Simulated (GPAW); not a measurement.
## SnGeH2 (chair-type functionalised monolayer): G0W0 on several meshes in GPAW

How does the mesh move the gap of SnGeH2 (chair-type functionalised monolayer)?

Program: GPAW 26.7.0. Level of theory: LDA and many-body steps on it, plane waves. Results are calculated unless marked as measured.

Most raw output is cut from this account.

### Step 1. The starting structure

The cell holds 4 atoms: 1 Ge, 1 Sn and 2 H. Its edges and angles: a = 4.275 Å, b = 4.275 Å, c = 15.000 Å, α = 90.0°, β = 90.0°, γ = 120.0°. Vacuum lies along c.

As a file:

```
Ge Sn H
1.0
     4.27505    0.00000    0.00000
    -2.13753    3.70231    0.00000
     0.00000    0.00000   15.00000
Ge Sn H
1 1 2
Direct
  0.33333 0.66667 0.53157
  0.66667 0.33333 0.47993
  0.33333 0.66667 0.63530
  0.66667 0.33333 0.36557
```

The structure was relaxed with LDA. The runs that relaxed it are not among those shown.

### Step 2. Empty states on the mesh, 6×6×1 mesh, 260 bands

This step: GPAW 26.7.0; DFT, LDA, plane waves, PAW.

The sums over transitions need many empty states on a uniform mesh; this step solves for them.

The input, run.py:

```python
import json
import numpy as np
from gpaw.mpi import world
from gpaw import GPAW

calc = GPAW('gs.gpw').fixed_density(kpts={'size': (6, 6, 1), 'gamma': True},
    nbands=303,
    convergence={'bands': 260},
    txt='nscf.txt')
calc.write('full.gpw', mode='all')
res = {}
kpts = calc.get_ibz_k_points()
res['kpts'] = kpts
res['eigenvalues'] = [calc.get_eigenvalues(kpt=k) for k in range(len(kpts))]
res['n_electrons'] = calc.get_number_of_electrons()

if world.rank == 0:
    with open('result.json', 'w') as f:
        json.dump(res, f, default=lambda x: x.tolist())
```

Launch:

```sh
mpirun -n 4 gpaw python run.py
```

It took 3 min on 4 MPI ranks of Arm Neoverse V2, shared host; peak memory 1.7 GiB.

Numbers from this step:

```
gap                                                           : 0.8479 eV
k of the valence top                                          : 0, 0, 0
k of the conduction bottom                                    : 0, 0, 0
least direct gap                                              : 0.8479 eV
k points computed                                             : 7
lowest point of the top converged band, above the valence top : 58.2326 eV
```

On this mesh the gap is 0.848 eV.

### Step 3. 6×6×1

Now the one-shot GW correction: screening in the RPA, then the self-energy of the levels asked for.

This step: G0W0 on LDA, plane waves, PAW.

The input, run.py:

```python
import json
import numpy as np
from gpaw.mpi import world
from gpaw.response.g0w0 import G0W0

gw = G0W0('full.gpw',
    filename='gw',
    kpts=[0],
    bands=(8, 12),
    ecut=36,
    nbands=116,
    truncation='2D',
    integrate_gamma='sphere',
    q0_correction=True,
    frequencies={'type': 'nonlinear', 'domega0': 0.15, 'omega2': 15.0},
    eta=0.1,
    nblocksmax=True)
gw.calculate()
res = {mode: {k: v for k, v in r.items() if k != 'sigma_eskwn'}
       for mode, r in gw.all_results.items()}

if world.rank == 0:
    with open('result.json', 'w') as f:
        json.dump(res, f, default=lambda x: x.tolist())
```

Launch:

```sh
mpirun -n 4 gpaw python run.py
```

Run time: 50 s. Hardware: 4 MPI ranks; peak memory 2.1 GiB; 3.3 min of CPU time.

Numbers from this step:

* G0W0 gap on the points computed: 1.933 eV
* least direct G0W0 gap on the computed points: 1.933 eV
* Z at the valence top: 0.7016
* Z at the conduction bottom: 0.6898
* starting gap on the mesh: 0.8479 eV
* k of the valence top: 0, 0, 0
* k of the conduction bottom: 0, 0, 0

The gap on the mesh goes from 0.85 eV to 1.93 eV, a correction of +1.09 eV.

### Step 4. Empty states on the mesh, 3×3×1 mesh, 126 bands

This step: DFT, LDA, plane waves, PAW.

The input, run.py:

```python
import json
import numpy as np
from gpaw.mpi import world
from gpaw import GPAW

calc = GPAW('gs.gpw').fixed_density(kpts={'size': (3, 3, 1), 'gamma': True},
    nbands=147,
    convergence={'bands': 126},
    txt='nscf.txt')
calc.write('full.gpw', mode='all')
res = {}
kpts = calc.get_ibz_k_points()
res['kpts'] = kpts
res['eigenvalues'] = [calc.get_eigenvalues(kpt=k) for k in range(len(kpts))]
res['n_electrons'] = calc.get_number_of_electrons()

if world.rank == 0:
    with open('result.json', 'w') as f:
        json.dump(res, f, default=lambda x: x.tolist())
```

Launch:

```sh
mpirun -n 4 gpaw python run.py
```

The job ended after 22 s (4 MPI ranks; peak memory 0.89 GiB; 87 s of CPU time).

Numbers from this step:

| Property | Result |
| --- | --- |
| gap | 0.8479 eV |
| k of the valence top | 0, 0, 0 |
| k of the conduction bottom | 0, 0, 0 |
| least direct gap | 0.8479 eV |
| k points computed | 3 |
| lowest point of the top converged band, above the valence top | 36.23 eV |

On this mesh the gap is 0.848 eV.

### Step 5. 3×3×1

This step: G0W0 on LDA, plane waves, PAW.

The input, run.py:

```python
import json
import numpy as np
from gpaw.mpi import world
from gpaw.response.g0w0 import G0W0

gw = G0W0('full.gpw',
    filename='gw',
    kpts=[0],
    bands=(8, 12),
    ecut=36,
    nbands=116,
    truncation='2D',
    integrate_gamma='sphere',
    q0_correction=True,
    frequencies={'type': 'nonlinear', 'domega0': 0.15, 'omega2': 15.0},
    eta=0.1,
    nblocksmax=True)
gw.calculate()
res = {mode: {k: v for k, v in r.items() if k != 'sigma_eskwn'}
       for mode, r in gw.all_results.items()}

if world.rank == 0:
    with open('result.json', 'w') as f:
        json.dump(res, f, default=lambda x: x.tolist())
```

Launch:

```sh
mpirun -n 4 gpaw python run.py
```

The job ended after 11 s (4 MPI ranks; peak memory 1.7 GiB; 43 s of CPU time).

This step gave:

```
G0W0 gap on the points computed              : 2.002 eV
least direct G0W0 gap on the computed points : 2.002 eV
Z at the valence top                         : 0.6765
Z at the conduction bottom                   : 0.6940
starting gap on the mesh                     : 0.8479 eV
k of the valence top                         : 0, 0, 0
k of the conduction bottom                   : 0, 0, 0
```

Against G0W0 in GPAW (6×6×1 mesh, 116 bands, screening to 36 eV, full frequency, Hilbert transform), the gap moves by +0.069 eV.

### Step 6. Side by side

Times are wall times on 4 MPI ranks of Arm Neoverse V2, shared host, good to a factor of about two.

```tsv
run	mesh	bands	screening cutoff (eV)	DFT gap (eV)	gap on the mesh (eV)	direct (eV)	time
6×6×1	6×6×1	116	36	0.848	1.933	1.933	50 s
3×3×1	3×3×1	116	36	0.848	2.002	2.002	11 s
```

### Step 7. Summary of results

| Property | Result |
| --- | --- |
| 6×6×1 | 1.933 eV |
| 3×3×1 | 2.002 eV |
| known limits | not at the basis limit; no spin-orbit coupling |

3×3×1: +0.069 eV against 6×6×1. Bands and cutoff are finite, so the gap is not at the basis limit. The miss can reach some tenths of an eV and take either sign; the mesh is an error of its own. These stock PAW sets were not made for GW; the filled d or f shell of Ge lies in the frozen core, which bears on start and correction. In the G0W0 runs levels were corrected at 1 k point alone, so a gap called «on the mesh» is the least over those, and an edge elsewhere would be missed. Mesh or cutoff lie under what a gap needs, so these runs test behaviour and cost; their gaps are not to be quoted. The many-body steps are scalar-relativistic: spin-orbit coupling is not in them.

[Paths, hosts, dates, memory and timing lines, banners, echoed tables and standing remarks are left out of the program output.]

[Logs are printed without paths, hosts, clocks, repeated set-up lines and the standing remarks that a program may print on its own settings, such as how far it seeks lower states.]

[Runs of the session that timed out or met a known fault of the program may be left out.]

[Hosts, paths, dates, database ids (printed as entryN), source tags and the programs' standing remarks are cut or masked in the printed files.]
